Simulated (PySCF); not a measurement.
Gas-phase reaction: 5 SiH2Br2 = 3 SiHBr3 + HBr + 2 SiH3

Computed with PySCF (xtb for GFN2) and rigid-rotor harmonic-oscillator thermochemistry at 1 bar. 'Table' is the NASA 1993 thermochemical table (part measured, part estimated). After a fit of one offset per element over all species, the range-separated, M06-2X, PBE0/def2-QZVP and CCSD(T)/def2-TZVPP enthalpies, where run, lie to one side of the table for SiH3 (-20 kJ/mol): a fault of the table's entry, another state or a shared error of the levels is possible; this was not checked at source. † marks an energy on the PBE0/def2-TZVP geometry and frequencies; other levels use their own. MP2 and CCSD(T) freeze the core. Open shells (unrestricted): SiH3 (multiplicity 2); the rest are closed-shell singlets. GFN2 has no spin-polarisation term. B3LYP is the form with VWN-RPA correlation. Br: all electrons, no relativistic terms. For this reaction the table lies outside the span of B3LYP, CCSD(T), M06-2X, MP2, PBE0, r2SCAN, ωB97M-V, ωB97X-V in their largest bases here; which side is off was not settled. MP2 isn't extrapolated to the basis-set limit; its ΔH°(298 K) is 374.1 kJ in def2-SVP and 397.9 kJ in def2-TZVPP. CCSD(T) isn't extrapolated to the basis-set limit; its ΔH°(298 K) is 370.1 kJ in def2-SVP and 394.2 kJ in def2-TZVPP. The harmonic model lacks anharmonicity and excited electronic states, which grow with temperature; levels with a mode under 35 cm⁻¹ are left out. Soft modes under 120 cm⁻¹ make the harmonic entropy rough for SiH2Br2, SiHBr3. The table's entry may be an old estimate for SiH2Br2, SiHBr3, SiH3 (not checked at source).

```
level               ΔH°(298 K), kJ  minus table  ΔG°(2500 K), kJ
------------------  --------------  -----------  ---------------
table                        425.4            -            106.5
B3LYP/def2-TZVP†             394.0        -31.4             65.6
BLYP/def2-TZVP†              378.7        -46.7             50.3
CCSD(T)/def2-SVP†            370.1        -55.3             41.8
GFN2-xTB                     585.5        160.1            250.5
HF/def2-TZVP†                359.3        -66.1             30.9
M06-2X/def2-TZVP†            407.4        -18.0             79.0
MP2/def2-TZVPP†              397.9        -27.5             69.5
PBE/def2-SVP                 367.0        -58.4             39.2
PBE0/def2-QZVP†              390.1        -35.3             61.7
ωB97M-V/def2-TZVP†           414.6        -10.8             86.2
ωB97X-V/def2-TZVP†           417.7         -7.7             89.3
```
